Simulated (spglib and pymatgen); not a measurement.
**Ce₂B₄(IrRh)₃: one structure**

```yaml
crystal:
  lattice:
    - [5.51779, 0.00000, 0.00000]
    - [0.00000, 3.10182, 0.00000]
    - [-0.00225, 0.00000, 9.55130]
  atoms:
    - { symbol: Ce, position: [0.74990, 0.00000, 0.75020] }
    - { symbol: Ce, position: [0.25010, 0.00000, 0.24980] }
    - { symbol: B, position: [0.75000, 0.00000, 0.41670] }
    - { symbol: B, position: [0.25000, 0.00000, 0.58330] }
    - { symbol: B, position: [0.25010, 0.00000, 0.91650] }
    - { symbol: B, position: [0.74990, 0.00000, 0.08350] }
    - { symbol: Ir, position: [0.75000, 0.50000, 0.24970] }
    - { symbol: Ir, position: [0.25000, 0.50000, 0.75030] }
    - { symbol: Ir, position: [0.00000, 0.50000, 0.50000] }
    - { symbol: Rh, position: [0.50000, 0.50000, 0.00000] }
    - { symbol: Rh, position: [0.50000, 0.50000, 0.50000] }
    - { symbol: Rh, position: [0.00000, 0.50000, 0.00000] }
```

**Question.** Give it as an XYZ file.

**Answer.** 
```xyz
12
Lattice="5.5178 0.0000 0.0000 0.0000 3.1018 0.0000 -0.0022 0.0000 9.5513" Properties=species:S:1:pos:R:3 pbc="T T T"
Ce     4.1361     0.0000     7.1654
Ce     1.3794     0.0000     2.3859
B      4.1374     0.0000     3.9800
B      1.3781     0.0000     5.5713
B      1.3779     0.0000     8.7538
B      4.1376     0.0000     0.7975
Ir     4.1378     1.5509     2.3850
Ir     1.3778     1.5509     7.1663
Ir    -0.0011     1.5509     4.7756
Rh     2.7589     1.5509     0.0000
Rh     2.7578     1.5509     4.7756
Rh     0.0000     1.5509     0.0000
```

Structure: Materials Project mp-1226873, relaxed with DFT. Analysis: spglib and pymatgen, 0.01 Å.
